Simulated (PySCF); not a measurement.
Gas-phase reaction: 3 CHF + C2H5F ⇌ 2 CH2F2 + C3H4 (cyclic)

Energies from PySCF, thermal terms from the rigid-rotor harmonic-oscillator model, ideal gas at 1 bar. † marks an energy on the PBE0/def2-TZVP geometry and frequencies; other levels use their own. CCSD(T) freezes the core. 6-31G* has spherical d functions here. All species are closed-shell singlets. CHF: computed as isolated molecules; such fragments, hydroxides, amides, oligomers or adducts are transient or little studied in the gas. CCSD(T) isn't extrapolated to the basis-set limit.

BLYP/def2-TZVP† gives ΔH°(298 K) = -753 kJ.

Q: What do CCSD(T)/def2-SVP†, ωB97M-V/def2-TZVP†, HF/6-31G* give?

A: CCSD(T)/def2-SVP†: -784 kJ; ωB97M-V/def2-TZVP†: -776 kJ; HF/6-31G*: -687 kJ. For scale, ΔH°(298 K) is -753 kJ at this level, -776 kJ at ωB97M-V/def2-TZVP†, and runs from -935 to -682 kJ over the 20 levels computed.
